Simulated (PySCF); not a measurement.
Gas-phase reaction: C4H10 (isobutane) + 4 HCl → 4 CH3Cl + H2

Computed with PySCF and rigid-rotor harmonic-oscillator thermochemistry at 1 bar. Table values come from the NASA 1993 polynomials. † marks an energy on the PBE0/def2-TZVP geometry and frequencies; other levels use their own. MP2 freezes the core. All species are closed-shell singlets. MP2 isn't extrapolated to the basis-set limit.

PBE/def2-SVP gives ΔH°(298 K) = 169.8 kJ.

Task: What does MP2/def2-TZVPP† give, and where does the table lie?

Result: MP2/def2-TZVPP†: 185.4 kJ. Table: 176.3 kJ.
